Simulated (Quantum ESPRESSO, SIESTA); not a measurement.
A SIESTA input for a self-consistent single point of NaS (P1, 8 atoms in the cell) (DFT, LDA PW92, numerical atomic orbitals TZP, PseudoDojo LDA standard norm-conserving potentials (rewritten from UPF to PSML)):

```
# files in the folder: Na.psml S.psml (PseudoDojo LDA standard)
SystemName  NaS
SystemLabel siesta

NumberOfAtoms                8
NumberOfSpecies              2
%block ChemicalSpeciesLabel
  1 11 Na
  2 16 S
%endblock ChemicalSpeciesLabel
LatticeConstant              1.0 Bohr
%block LatticeVectors
     8.412210330    0.000000000    0.000000000
    -4.206105165    7.285187118    0.000000000
     0.000000000    0.000000000   19.229475099
%endblock LatticeVectors
AtomicCoordinatesFormat      Fractional
%block AtomicCoordinatesAndAtomicSpecies
     0.043136000    0.024404000    0.013118000  1
    -0.056408000   -0.000655000    0.492640000  1
     0.343899000    0.664427000    0.243408000  1
     0.643779000    0.310311000    0.751370000  1
     0.353983000    0.663702000    0.644412000  2
     0.658080000    0.307324000    0.344149000  2
     0.693208000    0.377298000    0.150181000  2
     0.320323000    0.653189000    0.860722000  2
%endblock AtomicCoordinatesAndAtomicSpecies

XC.functional                LDA
XC.authors                   PW92
PAO.BasisSize                TZP
PAO.EnergyShift              0.005 Ry
MeshCutoff                   300 Ry
%block kgrid.MonkhorstPack
    4   0   0  0.0
    0   4   0  0.0
    0   0   2  0.0
%endblock kgrid.MonkhorstPack
OccupationFunction           FD
ElectronicTemperature        0.01 eV

MaxSCFIterations             150
SCF.Mixer.Method             Pulay
SCF.Mixer.Weight             0.2
SCF.Mixer.History            6
SCF.DM.Tolerance             1.0E-04
Diag.ParallelOverK           true
WriteForces                  true
Charge.Mulliken              end
```

Give the Quantum ESPRESSO input for the same structure, mesh, smearing and functional.

This is the input that was run; spellings and numerical settings could be chosen otherwise.

```fortran
&control
  calculation = 'scf'
  prefix = 'NaS'
  outdir = './work'
  pseudo_dir = './'
  tprnfor = .true.
  tstress = .true.
/
&system
  ibrav = 0
  nat = 8
  ntyp = 2
  ecutwfc = 40
  ecutrho = 200
  occupations = 'smearing'
  smearing = 'fd'
  degauss = 0.000734986
/
&electrons
  conv_thr = 1e-8
  mixing_beta = 0.7
/
ATOMIC_SPECIES
Na    22.9898  na_lda_v1.5.uspp.F.UPF
S     32.0600  s_lda_v1.4.uspp.F.UPF
ATOMIC_POSITIONS crystal
Na    0.0431360000    0.0244040000    0.0131180000
Na   -0.0564080000   -0.0006550000    0.4926400000
Na    0.3438990000    0.6644270000    0.2434080000
Na    0.6437790000    0.3103110000    0.7513700000
S     0.3539830000    0.6637020000    0.6444120000
S     0.6580800000    0.3073240000    0.3441490000
S     0.6932080000    0.3772980000    0.1501810000
S     0.3203230000    0.6531890000    0.8607220000
K_POINTS automatic
4 4 2  0 0 0
CELL_PARAMETERS angstrom
   4.4515500000     0.0000000000     0.0000000000
  -2.2257750000     3.8551550000     0.0000000000
   0.0000000000     0.0000000000    10.1758000000
```

Basis, cutoffs, solver keys and any potentials are the target program's own. This input uses DFT, LDA (PZ), plane waves, GBRV 1.5 ultrasoft (LDA) pseudopotentials. LDA parametrisations can differ slightly between programs.

The starting cell comes from a database of computed structures (which also holds hypothetical and non-ambient phases and stackings), without a prior relaxation at this level. Its atoms were displaced at random from the sites of space group no. 194.
